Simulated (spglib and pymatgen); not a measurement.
Simulated powder pattern, Fe Kα, λ = 1.93735 Å (kinematic, ideal powder, no thermal factors, no anomalous dispersion; the 14 strongest lines at most, above 1 %, up to 2θ = 90°):

| 2θ (°) | I/Imax (%) |
|---|---|
| 17.56 | 73 |
| 24.30 | 42 |
| 25.54 | 41 |
| 29.45 | 100 |
| 31.16 | 15 |
| 35.54 | 33 |
| 39.09 | 76 |
| 40.71 | 14 |
| 45.01 | 28 |
| 56.78 | 13 |
| 61.11 | 27 |
| 65.06 | 16 |
| 71.57 | 17 |
| 79.04 | 15 |

Problem. Pick the candidate that matches the pattern.
A. NaMgGa(SO4)3, R3c, hexagonal axes (No. 161), a = b = 8.5392 Å, c = 22.3027 Å, α = β = 90.00°, γ = 120.00°
B. NaMgIn(SO4)3, R3c, hexagonal axes (No. 161), a = b = 8.7660 Å, c = 23.1448 Å, α = β = 90.00°, γ = 120.00°
C. NaMgSc(SO4)3, R3c, hexagonal axes (No. 161), a = b = 8.7297 Å, c = 22.9930 Å, α = β = 90.00°, γ = 120.00°

Solution. B, NaMgIn(SO4)3, R3c, hexagonal axes (No. 161), a = b = 8.7660 Å, c = 23.1448 Å, α = β = 90.00°, γ = 120.00°

Other candidates: NaMgSc(SO4)3, DFT-relaxed, Materials Project mp-2714261; NaMgGa(SO4)3, DFT-relaxed, Materials Project mp-2714113.

The structure is the DFT-relaxed one (GGA, GGA+U or r2SCAN) of Materials Project entry mp-2714294. Worked out with spglib and pymatgen to 0.01 Å.
